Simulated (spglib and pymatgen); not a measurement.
A powder of Nd₂CdSb₄ is tetragonal.

Simulated powder pattern, Cu Kα, λ = 1.54184 Å (kinematic, ideal powder, no thermal factors, no anomalous dispersion; the 18 strongest lines at most, above 1 %, up to 2θ = 90°):

```tsv
2θ (°)	I/Imax (%)
22.06	9.2
24.11	7.9
26.14	28
30.31	10
31.87	16
32.34	12
33.47	100
38.61	14
41.76	36
46.04	15
49.93	9.2
53.47	7.5
53.78	11
58.17	8.4
60.53	12
63.89	11
70.96	22
78.03	5.8
```

Task: Assign Miller indices and find the cell.

Result: Centring P, a = 4.326 Å, b = 4.326 Å, c = 11.073 Å, α = 90.00°, β = 90.00°, γ = 90.00°. Lines: 22.06° (101), 24.11° (003), 26.14° (102), 30.31° (111), 31.87° (103), 32.34° (004), 33.47° (112), 38.61° (104), 41.76° (200), 46.04° (105), 49.93° (212), 53.47° (213), 53.78° (204), 58.17° (214), 60.53° (220), 63.89° (215), 70.96° (312), 78.03° (217). The structure behind the pattern has space group P-4m2 (No. 115); the lines alone need not fix it.

Coordinates from mp-1220339 of the Materials Project (computed, not measured). By spglib and pymatgen, symprec 0.01 Å.
